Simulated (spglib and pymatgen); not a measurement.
Film: Tb2InNi2, P4/mbm (No. 127), a = b = 7.3389 Å, c = 3.6000 Å, α = β = γ = 90.00°.

Substrate: Si, Fd-3m, origin choice 1 (No. 227), a = b = c = 5.4437 Å, α = β = γ = 90.00°; face (111).

Q: How well do low-index faces of Tb2InNi2 match Si (111)? Give a small common cell within about 3 % in length and 1 % in angle.

A: This is not unique; one that fits is lattice matching after Zur and McGill, cells up to 250 Å², about 3 % in length and 1 % in angle, strain as put on the film; geometry alone, chemistry at the interface ignored.

```
film face  film meshes  substrate meshes  area (Å²)  side 1 (Å)  side 2 (Å)  angle (°)  strain 1 (%)  strain 2 (%)
---------  -----------  ----------------  ---------  ----------  ----------  ---------  ------------  ------------
(001)             none                 –          –           –           –          –             –             –
(100)             none                 –          –           –           –          –             –             –
(110)                5                14      179.6       10.18       17.64       90.0          -1.9          -2.0
(101)             none                 –          –           –           –          –             –             –
```

Si: Structure: Materials Project mp-149, relaxed with DFT.

Structure: Materials Project mp-1078718, relaxed with DFT. Analysis: spglib and pymatgen, 0.01 Å.
